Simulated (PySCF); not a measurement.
Gas-phase reaction: InF + 2 Cl2 → InCl3 + ClF

Computed with PySCF and rigid-rotor harmonic-oscillator thermochemistry at 1 bar. † marks an energy on the PBE0/def2-TZVP geometry and frequencies. CCSD(T) freezes the core. All species are closed-shell singlets. B3LYP is the form with VWN-RPA correlation. In: scalar-relativistic def2 core potential, no spin-orbit coupling. CCSD(T) isn't extrapolated to the basis-set limit; its ΔH°(298 K) is -259.0 kJ in def2-SVP and -226.2 kJ in def2-TZVPP. The harmonic model lacks anharmonicity and excited electronic states, which grow with temperature; levels with a mode under 35 cm⁻¹ are left out. Soft modes under 120 cm⁻¹ make the harmonic entropy rough for InCl3.

ΔH° and ΔS° at 298 K: B3LYP/def2-TZVP† -180 kJ, -123 J/K; CCSD(T)/def2-SVP† -259 kJ, -123 J/K; HF/def2-TZVP† -256 kJ, -123 J/K.

Q: With the heat capacities included, give log10 K (1 bar) at 1000, 1200, 1400, 1600, 1800 K from B3LYP/def2-TZVP†, CCSD(T)/def2-SVP†, HF/def2-TZVP†.

A: 
```csv
T (K),B3LYP/def2-TZVP†,CCSD(T)/def2-SVP†,HF/def2-TZVP†
1000,3.1,7.3,7.1
1200,1.6,5.1,5.0
1400,0.6,3.5,3.4
1600,-0.2,2.4,2.3
1800,-0.8,1.5,1.4
```
